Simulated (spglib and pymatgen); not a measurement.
Simulated powder pattern, Cu Kα1, λ = 1.54056 Å (kinematic, ideal powder, no thermal factors, no anomalous dispersion; the 14 strongest lines at most, above 1 %, up to 2θ = 90°):

| 2θ (°) | I/Imax (%) |
|---|---|
| 13.74 | 22 |
| 22.53 | 17 |
| 26.48 | 100 |
| 27.68 | 19 |
| 32.07 | 32 |
| 42.06 | 44 |
| 45.99 | 62 |
| 53.86 | 14 |
| 54.53 | 11 |
| 64.08 | 24 |
| 73.47 | 14 |
| 76.30 | 9.8 |
| 82.42 | 9.9 |
| 85.17 | 20 |

Which structure gives this pattern?
(A) Al2CdS4, Fd-3m, origin choice 1 (No. 227), a = b = c = 10.2780 Å, α = β = γ = 90.00°
(B) Er2CdS4, Fd-3m, origin choice 1 (No. 227), a = b = c = 11.1534 Å, α = β = γ = 90.00°
(C) Dy2CdS4, Fd-3m, origin choice 1 (No. 227), a = b = c = 11.2389 Å, α = β = γ = 90.00°
(D) Al2CdS4, I-4 (No. 82), a = b = 5.5897 Å, c = 10.1721 Å, α = β = γ = 90.00°

B, Er2CdS4, Fd-3m, origin choice 1 (No. 227), a = b = c = 11.1534 Å, α = β = γ = 90.00°

Other candidates: Al2CdS4, DFT-relaxed, Materials Project mp-5928; Dy2CdS4, DFT-relaxed, Materials Project mp-16267; Al2CdS4, DFT-relaxed, Materials Project mp-9993.

Coordinates from mp-3041 of the Materials Project (computed, not measured). By spglib and pymatgen, symprec 0.01 Å.
